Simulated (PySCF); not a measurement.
Gas-phase reaction: 3 I2 + B2O2 + N2 = 2 BI3 + 2 NO

Computed with PySCF (xtb for GFN2) and rigid-rotor harmonic-oscillator thermochemistry at 1 bar. † marks an energy on the PBE0/def2-TZVP geometry and frequencies; other levels use their own. MP2 freezes the core. Open shells (unrestricted): NO (multiplicity 2, electronic degeneracy 4); the rest are closed-shell singlets. GFN2 has no spin-polarisation term. Spin-orbit splitting is ignored; it lowers the true energy and changes the entropy of NO. I: scalar-relativistic def2 core potential, no spin-orbit coupling. MP2 isn't extrapolated to the basis-set limit; its ΔH°(298 K) is 452.9 kJ in def2-SVP and 422.5 kJ in def2-TZVPP. The harmonic model lacks anharmonicity and excited electronic states, which grow with temperature; levels with a mode under 35 cm⁻¹ are left out. Soft modes under 120 cm⁻¹ make the harmonic entropy rough for BI3.

```tsv
level	ΔE electronic, kJ	ΔH°(298 K), kJ	ΔS°(298 K), J/K	ΔG°(1200 K), kJ
GFN2-xTB	679	671	-100	787
HF/def2-TZVP†	456	450	-99	564
MP2/def2-SVP†	459	453	-99	567
MP2/def2-TZVPP†	429	422	-99	536
PBE/def2-TZVP†	442	435	-99	549
PBE0/def2-SVP†	392	385	-99	499
PBE0/def2-TZVP	426	419	-99	533
r2SCAN/def2-TZVP†	423	416	-99	530
LDA/def2-TZVP†	416	409	-99	523
ωB97X-V/def2-TZVP†	437	430	-99	544
```
ΔH° is lowest at PBE0/def2-SVP† and highest at GFN2-xTB. No reference value is set beside these.
